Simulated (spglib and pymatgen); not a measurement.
# Mn5B2P in I4/mcm

```cif
data_B8Mn20P4
_chemical_formula_sum 'Mn20 B8 P4'
_space_group_name_H-M_alt 'I4/mcm'
_space_group_IT_number 140
_space_group_name_Hall '-I 4 2c'
_cell_length_a 5.53857
_cell_length_b 5.53857
_cell_length_c 10.35841
_cell_angle_alpha 90.000
_cell_angle_beta 90.000
_cell_angle_gamma 90.000
loop_
_atom_site_label
_atom_site_type_symbol
_atom_site_symmetry_multiplicity
_atom_site_Wyckoff_symbol
_atom_site_fract_x
_atom_site_fract_y
_atom_site_fract_z
_atom_site_occupancy
Mn1 Mn 16 l 0.17021 0.32979 0.13889 1
Mn2 Mn 4 c 0.00000 0.00000 0.00000 1
B1 B 8 h 0.38175 0.11825 0.00000 1
P1 P 4 a 0.00000 0.00000 0.25000 1
```

Question: Decompose the zone-centre vibrations into irreducible representations and say which are IR or Raman active.

Answer: Point group 4/mmm, 16 atoms in the primitive cell, 48 modes. Γ = 3A1g + 3A2g + 2B1g + 3B2g + 5Eg + 2A1u + 5A2u + 3B1u + B2u + 8Eu. Acoustic: A2u + Eu. IR active: 4A2u + 7Eu. Raman active: 3A1g + 2B1g + 3B2g + 5Eg. Silent: 3A2g + 2A1u + 3B1u + B2u. (Labels as in phonopy's character tables, standard setting.)

Coordinates from mp-12633 of the Materials Project (computed, not measured). (spglib and pymatgen; tolerance 0.01 Å.)
